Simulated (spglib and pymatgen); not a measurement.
Simulated powder pattern, Co Kα, λ = 1.79026 Å (kinematic, ideal powder, no thermal factors, no anomalous dispersion; the 14 strongest lines at most, above 1 %, up to 2θ = 90°):

```csv
2θ (°),I/Imax (%)
21.61,74
30.07,70
30.77,100
36.83,16
44.57,17
47.75,13
49.54,11
49.56,22
61.81,14
62.50,16
64.02,14
64.10,16
64.85,13
80.25,14
```

### Question
To which candidate does the pattern belong?
A. LiAsF6, R-3, hexagonal axes (No. 148), a = b = 4.8863 Å, c = 12.9721 Å, α = β = 90.00°, γ = 120.00°
B. LiCoF4, P2₁/c (No. 14), a = 5.5317 Å, b = 4.7446 Å, c = 5.6223 Å, α = γ = 90.00°, β = 114.38°
C. Li7Cu2N3, R-3m, hexagonal axes (No. 166), a = b = 6.3265 Å, c = 11.0912 Å, α = β = 90.00°, γ = 120.00°
D. LiCuF4, P2₁/c (No. 14), a = 5.4300 Å, b = 4.7778 Å, c = 5.6749 Å, α = γ = 90.00°, β = 118.45°

### Answer
D, LiCuF4, P2₁/c (No. 14), a = 5.4300 Å, b = 4.7778 Å, c = 5.6749 Å, α = γ = 90.00°, β = 118.45°

Other candidates: LiAsF6, DFT-relaxed, Materials Project mp-9144; LiCoF4, DFT-relaxed, Materials Project mp-554689; Li7Cu2N3, DFT-relaxed, Materials Project mp-1222572.

Structure: Materials Project mp-753257, relaxed with DFT. By spglib and pymatgen, symprec 0.01 Å.
